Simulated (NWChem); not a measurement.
Species: CH$_{3}$ClO$_{3}$Si; SMILES [Si]1(OCO1)(O)Cl

```xyz
9

O      1.8876    -0.3875     0.0000
Si     0.2997    -0.0236     0.0000
Cl    -0.6518    -1.8143     0.0000
O     -0.2693     1.1082    -1.1006
C     -0.7224     1.8874     0.0000
O     -0.2693     1.1082     1.1006
H      2.5054     0.3513     0.0000
H     -0.2550     2.8881     0.0000
H     -1.8227     1.9779     0.0000
```
Atoms are numbered in this order, from 1.

Program: NWChem. Pople sets run with spherical d functions. Medium grid unless said otherwise, to which SCAN and Minnesota functionals are sensitive. Structure relaxed at the PBE0/def2-SVP level. B3LYP is NWChem's, with the RPA form of VWN correlation. Total energies of different functionals are on different scales.

```tsv
level	energy (Ha)	highest occupied level (eV)	orbital gap (eV)	dipole (D)
B3LYP/6-31G*	-1015.4028	-8.17	8.44	2.42
PBE/6-31G*	-1014.7517	-6.81	6.36	2.39
LC-BLYP (range parameter 0.33 per bohr)/6-31G*	-1014.4459	-10.65	13.15	2.54
r2SCAN/6-31G*	-1015.1930	-7.23	7.28	2.51
M06-2X/6-31G*	-1015.2419	-10.00	11.50	2.55
LC-wPBE (HJS exchange hole, range parameter 0.4 per bohr)/6-31G*	-1014.9361	-11.28	14.30	2.63
M06/6-31G*	-1015.2276	-8.49	8.99	2.42
```
